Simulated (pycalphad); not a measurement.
All values are pycalphad results on the COST 507 light-alloy database (1999) (1 atm), not direct measurements. No gas phase is included, though pure Mg would boil below 1327 °C. These are 1990s assessments: newer ones move some temperatures and phases. Kinetics are ignored, which matters at the lower temperatures.

### Question
How does the equilibrium phase assembly of Cu-9.239Mg (wt.%) change on cooling from 1327 °C to 87 °C?

### Answer
| T (°C) | phases above | phases below |
|---|---|---|
| 726.6 | LIQUID | LAVES_C15 + LIQUID |
| 725.5 | LAVES_C15 + LIQUID | FCC_A1 + LAVES_C15 |
Changes were sought between steps of 40 K, so a narrower field can be missed.

Database names, with the compositions (at.%) that they take in these runs: LAVES_C15: Cu 67-69 Mg 31-33. FCC_A1 is fcc.
